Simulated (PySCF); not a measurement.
Gas-phase reaction: 2 SnF₃ + 3 H₂ = 2 SnH₃F + 2 F₂

Energies from PySCF, thermal terms from the rigid-rotor harmonic-oscillator model, ideal gas at 1 bar. † marks an energy on the PBE0/def2-TZVP geometry and frequencies; other levels use their own. CCSD(T) freezes the core. Open shells (unrestricted): SnF₃ (multiplicity 2); the rest are closed-shell singlets. Sn: scalar-relativistic def2 core potential, no spin-orbit coupling. SnF₃, SnH₃F: computed as isolated molecules; such fragments, hydroxides, amides, oligomers or adducts are transient or little studied in the gas. CCSD(T) isn't extrapolated to the basis-set limit; its ΔH°(298 K) is 983.4 kJ in def2-SVP and 1036.6 kJ in def2-TZVPP. The harmonic model lacks anharmonicity and excited electronic states, which grow with temperature; levels with a mode under 35 cm⁻¹ are left out.

```
level                ΔE electronic, kJ  ΔH°(298 K), kJ  ΔS°(298 K), J/K  ΔG°(800 K), kJ
-------------------  -----------------  --------------  ---------------  --------------
BLYP/def2-TZVP†                   1085            1091              -90            1172
CCSD(T)/def2-TZVPP†               1031            1037              -90            1118
HF/def2-TZVP†                     1156            1162              -90            1244
M06-2X/def2-TZVP†                 1169            1174              -90            1256
PBE/def2-SVP                       979             982              -97            1069
PBE/def2-TZVP†                    1051            1056              -90            1138
PBE0/def2-SVP†                     966             972              -90            1053
PBE0/def2-TZVP                    1050            1055              -90            1137
ωB97M-V/def2-TZVP†                1058            1064              -90            1146
ωB97X-V/def2-TZVP†                1046            1052              -90            1134
```
ΔH° is lowest at PBE0/def2-SVP† and highest at M06-2X/def2-TZVP†. No reference value is set beside these.
